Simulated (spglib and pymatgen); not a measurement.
Space group Pnma (No. 62); a = 6.971 Å, b = 7.667 Å, c = 10.452 Å, α = β = γ = 90.00°

```
atom  site  symmetry       x       y       z
----  ----  --------  ------  ------  ------
Rb      4c       .m.  0.0105  0.2500  0.6243
V       4a        -1  0.0000  0.0000  0.0000
Cu      4c       .m.  0.2094  0.2500  0.2563
F       8d         1  0.2697  0.0502  0.4033
F       4c       .m.  0.0704  0.2500  0.9854
F       8d         1  0.1480  0.5089  0.1561
F       4c       .m.  0.4538  0.2500  0.1754
```

Question: Generate every atomic position in the conventional cell.

Answer: 36 atoms, in fractional coordinates:

| atom | x | y | z |
|---|---|---|---|
| Rb | 0.0105 | 0.2500 | 0.6243 |
| Rb | 0.4895 | 0.7500 | 0.1243 |
| Rb | 0.5105 | 0.2500 | 0.8757 |
| Rb | 0.9895 | 0.7500 | 0.3757 |
| V | 0.0000 | 0.0000 | 0.0000 |
| V | 0.0000 | 0.5000 | 0.0000 |
| V | 0.5000 | 0.0000 | 0.5000 |
| V | 0.5000 | 0.5000 | 0.5000 |
| Cu | 0.2094 | 0.2500 | 0.2563 |
| Cu | 0.2906 | 0.7500 | 0.7563 |
| Cu | 0.7094 | 0.2500 | 0.2437 |
| Cu | 0.7906 | 0.7500 | 0.7437 |
| F | 0.2303 | 0.5502 | 0.9033 |
| F | 0.2303 | 0.9498 | 0.9033 |
| F | 0.2697 | 0.0502 | 0.4033 |
| F | 0.2697 | 0.4498 | 0.4033 |
| F | 0.7303 | 0.5502 | 0.5967 |
| F | 0.7303 | 0.9498 | 0.5967 |
| F | 0.7697 | 0.0502 | 0.0967 |
| F | 0.7697 | 0.4498 | 0.0967 |
| F | 0.0704 | 0.2500 | 0.9854 |
| F | 0.4296 | 0.7500 | 0.4854 |
| F | 0.5704 | 0.2500 | 0.5146 |
| F | 0.9296 | 0.7500 | 0.0146 |
| F | 0.1480 | 0.5089 | 0.1561 |
| F | 0.1480 | 0.9911 | 0.1561 |
| F | 0.3520 | 0.0089 | 0.6561 |
| F | 0.3520 | 0.4911 | 0.6561 |
| F | 0.6480 | 0.5089 | 0.3439 |
| F | 0.6480 | 0.9911 | 0.3439 |
| F | 0.8520 | 0.0089 | 0.8439 |
| F | 0.8520 | 0.4911 | 0.8439 |
| F | 0.0462 | 0.7500 | 0.6754 |
| F | 0.4538 | 0.2500 | 0.1754 |
| F | 0.5462 | 0.7500 | 0.8246 |
| F | 0.9538 | 0.2500 | 0.3246 |

Structure: Materials Project mp-1209206, relaxed with DFT. (spglib and pymatgen; tolerance 0.01 Å.)
